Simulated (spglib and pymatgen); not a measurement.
TlFeBr₃ in Pnma

Space group Pnma (No. 62); a = 9.4285 Å, b = 3.9848 Å, c = 15.3829 Å, α = 90.00°, β = 90.00°, γ = 90.00°

```
atom  site  symmetry       x       y       z
----  ----  --------  ------  ------  ------
Tl      4c       .m.  0.0572  0.7500  0.3275
Fe      4c       .m.  0.1569  0.2500  0.0536
Br      4c       .m.  0.1803  0.2500  0.4978
Br      4c       .m.  0.2723  0.2500  0.2031
Br      4c       .m.  0.0215  0.2500  0.9019
```

### Question
Decompose the zone-centre vibrations into irreducible representations and say which are IR or Raman active.

### Answer
Point group mmm, 20 atoms in the primitive cell, 60 modes. Γ = 10Ag + 5B1g + 10B2g + 5B3g + 5Au + 10B1u + 5B2u + 10B3u. Acoustic: B1u + B2u + B3u. IR active: 9B1u + 4B2u + 9B3u. Raman active: 10Ag + 5B1g + 10B2g + 5B3g. Silent: 5Au. (Labels as in phonopy's character tables, standard setting.)

Structure: Materials Project mp-504821, relaxed with DFT. Worked out with spglib and pymatgen to 0.01 Å.
